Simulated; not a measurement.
# Quick settings and what they miss: AlNi (P1, 2 atoms in the cell)

Self-consistent single point.

```
AlNi
1.0
    1.93870    -1.95319     0.00000
    1.93870     1.95319     0.00000
    0.00000     0.00000     3.09943
Al Ni
1 1
Direct
  0.00994   0.00473   0.00070
  0.49006   0.49527   0.49930
```

Computed with PBEsol, PAW files made with PBE (plane waves).

Base settings: basis.ecutwfc = 420 eV; kpoints.mp_grid.grid = 10 10 9; hamiltonian.xc = pbesol; hamiltonian.pseudopotentials = {kind: paw} (the program's default PAW files); scf.occupations.method = fermi_dirac; scf.occupations.width = 0.1 eV.

Tight run (finer mesh or higher cutoff; not a proven limit): basis.ecutwfc: 420 eV → 590 eV; kpoints.mp_grid.grid: 10 10 9 → 14 14 13; scf.convergence.dr2_threshold: default (1e-07 eV) → 1e-09 eV. It gave Fermi level (on the code's own zero) 14.07 eV; pressure 0.61 GPa; largest force (vector length) 0.357 eV/Å.

Quick runs, as changes from the base:
- A: the base itself
- B: basis.ecutwfc: 420 eV → 250 eV; kpoints.mp_grid.grid: 10 10 9 → 1 1 1; hamiltonian.xc: pbesol → lda; kpoints.mp_grid.shift: default → 0.5 0.5 0.5 [LDA (PW92)]
- C: basis.ecutwfc: 420 eV → 210 eV; kpoints.mp_grid.grid: 10 10 9 → 4 4 4; scf.occupations.width: 0.1 eV → 0.136 eV
- D: basis.ecutwfc: 420 eV → 335 eV; kpoints.mp_grid.grid: 10 10 9 → 2 2 2; scf.occupations.method: fermi_dirac → methfessel_paxton; scf.occupations.width: 0.1 eV → 0.2 eV
- E: basis.ecutwfc: 420 eV → 210 eV; kpoints.mp_grid.grid: 10 10 9 → 8 8 8
- F: kpoints.mp_grid.grid: 10 10 9 → 4 4 4; hamiltonian.xc: pbesol → lda; scf.convergence.dr2_threshold: default (1e-07 eV) → 0.001 eV [LDA (PW92)]

Energies are extrapolated to zero smearing width, which holds to low order in the width alone.

Dashes: energy of B, F, another energy zero.

† marks runs with another functional, U, potentials or spin treatment: their distance from the tight run is not a convergence error alone.

The count of work is k-points × plane waves × bands × iterations; it is no time. 

Pressures in the table are the program's without its Pulay estimate, at a fixed set of plane waves; the tight run's value above holds the estimate.

The starting cell comes from a database of computed structures (which also holds hypothetical and non-ambient phases and stackings), without a prior relaxation at this level. Its atoms were displaced at random from the sites of space group no. 65. Spin polarisation is off.

```csv
run,energy less tight (meV/atom),pressure less tight (GPa),largest miss in a force vector (eV/Å),count of work / tight
A,1.4,0.05,0.000,0.17
B†,–,-147.04,0.629,0.00035
C,5954.9,-390.12,0.097,0.0037
D,47.7,-2.41,0.076,0.0023
E,6017.0,-392.48,0.090,0.031
F†,–,-5.67,0.036,0.011
```

Among the runs at the tight run's level, the energy misses run from 1.4 to 6017.0 meV/atom.

Keys are those of the program.
